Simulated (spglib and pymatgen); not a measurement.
```xyz
7
Lattice="-2.5973 2.5973 5.3858 2.5973 -2.5973 5.3858 2.5973 2.5973 -5.3858" Properties=species:S:1:pos:R:3 pbc="T T T"
Zn     0.0000     0.0000     5.3858
Ga     0.0000     2.5973     2.6929
Ga     2.5973     0.0000     2.6929
S      1.2416     1.2416    -1.3217
S     -1.3557     1.3557     6.7075
S      1.3557     1.3557     4.0641
S      1.3557    -1.3557     6.7075
```

### Question
Determine the space group and list the independent atoms.

### Answer
Tetragonal, point group -42m, Pearson symbol tI14; the primitive cell holds 7 atoms. Sites, in one of the equivalent choices of origin:

Space group I-42m (No. 121); a = b = 5.1946 Å, c = 10.7716 Å, α = β = γ = 90.00°

```csv
atom,site,symmetry,x,y,z
Zn,2b,-42m,0.0000,0.0000,0.5000
Ga,4d,-4..,0.0000,0.5000,0.2500
S,8i,..m,0.2610,0.2610,0.3773
```

Structure: Materials Project mp-34467, relaxed with DFT. (spglib and pymatgen; tolerance 0.01 Å.)
